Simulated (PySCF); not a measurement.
diethyl selenide (C$_{4}$H$_{10}$Se), singlet, at a GFN2-xTB geometry; BLYP/3-21G in PySCF.

PySCF was given this input:
```python
from pyscf import gto, scf, dft

mol = gto.Mole()
mol.atom = '''
    C     2.62892039    0.23995088   -0.51478422
    C     1.16401912    0.57806850   -0.70732806
    Se    0.02879009   -0.45852966    0.54022977
    C    -1.64661099    0.55551763    0.29044847
    C    -2.27190143    0.36080923   -1.07626607
    H     2.94412614    0.47055598    0.50108124
    H     2.80360625   -0.81927688   -0.69543420
    H     3.23817379    0.81636807   -1.20901691
    H     0.96930729    1.63217152   -0.50031535
    H     0.83921483    0.34076194   -1.72181483
    H    -1.40987483    1.60456133    0.47919061
    H    -2.30937647    0.19595360    1.07908233
    H    -2.46853572   -0.69337127   -1.25921341
    H    -1.61788681    0.73245917   -1.86215767
    H    -3.21417997    0.90374736   -1.13163449
'''
mol.basis = '3-21g'
mol.verbose = 4
mol.build()

mf = dft.RKS(mol)
mf.xc = 'blyp'
mf.kernel()
mf.analyze()
```

**Question.** Predict the main parts of the log of this PySCF run.

**Answer.** 
```
PySCF version 2.14.0

[INPUT] verbose = 4
[INPUT] num. atoms = 15
[INPUT] num. electrons = 68
[INPUT] charge = 0
[INPUT] spin (= nelec alpha-beta = 2S) = 0
[INPUT] symmetry False subgroup None
[INPUT] Mole.unit = angstrom
[INPUT] Symbol           X                Y                Z      unit          X                Y                Z       unit  Magmom
[...]
nuclear repulsion = 356.84748456463
number of shells = 50
number of NR pGTOs = 144
number of NR cGTOs = 78
basis = 3-21g
ecp = {}

******** <class 'pyscf.dft.rks.RKS'> ********
method = RKS
initial guess = minao
damping factor = 0
level_shift factor = 0
DIIS = <class 'pyscf.scf.diis.CDIIS'>
diis_start_cycle = 1
diis_space = 8
diis_damp = 0
SCF conv_tol = 1e-09
SCF conv_tol_grad = None
SCF max_cycles = 50
direct_scf = True
direct_scf_tol = 1e-13
XC library pyscf.dft.libxc version 7.1.2
    S. Lehtola, C. Steigemann, M. J. T. Oliveira, and M. A. L. Marques,  SoftwareX 7, 1–5 (2018)
XC functionals = blyp
    A. D. Becke,  Phys. Rev. A 38, 3098 (1988)
    C. Lee, W. Yang, and R. G. Parr,  Phys. Rev. B 37, 785 (1988)
    B. Miehlich, A. Savin, H. Stoll, and H. Preuss,  Chem. Phys. Lett. 157, 200 (1989)
radial grids:
    Treutler-Ahlrichs [JCP 102, 346 (1995); DOI:10.1063/1.469408] (M4) radial grids

becke partition: Becke, JCP 88, 2547 (1988); DOI:10.1063/1.454033
pruning grids: <function nwchem_prune>
grids dens level: 3
symmetrized grids: False
atomic radii adjust function: <function treutler_atomic_radii_adjust>
small_rho_cutoff = 0
Set gradient conv threshold to 3.16228e-05
Initial guess from minao.
tot grids = 174976
init E= -2545.3526321226
[...]
cycle= 1 E= -2547.61140873575  delta_E= -2.26  |g|= 0.502  |ddm|= 3.55
[...]
cycle= 2 E= -2547.56344726111  delta_E= 0.048  |g|= 0.661  |ddm|= 1.45
[...]
cycle= 3 E= -2547.68189174315  delta_E= -0.118  |g|= 0.076  |ddm|= 0.804
[...]
cycle= 4 E= -2547.68360794606  delta_E= -0.00172  |g|= 0.0276  |ddm|= 0.171
[...]
cycle= 5 E= -2547.68383484689  delta_E= -0.000227  |g|= 0.00763  |ddm|= 0.039
[...]
cycle= 6 E= -2547.6838495097  delta_E= -1.47e-05  |g|= 0.000996  |ddm|= 0.00975
[...]
cycle= 7 E= -2547.68384983545  delta_E= -3.26e-07  |g|= 0.000224  |ddm|= 0.00199
[...]
cycle= 8 E= -2547.68384984826  delta_E= -1.28e-08  |g|= 0.000125  |ddm|= 0.000528
[...]
cycle= 9 E= -2547.68384985261  delta_E= -4.36e-09  |g|= 1.06e-05  |ddm|= 0.000162
[...]
cycle= 10 E= -2547.68384985266  delta_E= -5.05e-11  |g|= 2.35e-06  |ddm|= 2.55e-05
[...]
Extra cycle  E= -2547.68384985265  delta_E= 1.18e-11  |g|= 2.67e-06  |ddm|= 9.33e-06
converged SCF energy = -2547.68384985265
**** SCF Summaries ****
Total Energy =                       -2547.683849852652202
Nuclear Repulsion Energy =             356.847484564630463
One-electron Energy =                -4253.200468810347957
Two-electron Energy =                 1348.669134393065406
Two-electron Coulomb Energy =         1461.092145841028014
DFT Exchange-Correlation Energy =     -112.423011447962523
HOMO-LUMO gap [eV] =                     4.606769545553713
**** MO energy ****
[...]
 ** Mulliken pop on meta-lowdin orthogonal AOs  **
 ** Mulliken pop  **
 ** Mulliken atomic charges  **
charge of    0C =     -0.27802
charge of    1C =     -0.25965
charge of    2Se =      0.08054
charge of    3C =     -0.25987
charge of    4C =     -0.27864
charge of    5H =      0.10041
charge of    6H =      0.09859
charge of    7H =      0.10102
charge of    8H =      0.09812
charge of    9H =      0.09986
charge of   10H =      0.09959
charge of   11H =      0.10780
charge of   12H =      0.10058
charge of   13H =      0.09372
charge of   14H =      0.09595
Dipole moment(X, Y, Z, Debye): -0.21490,  1.11017, -0.86558
```
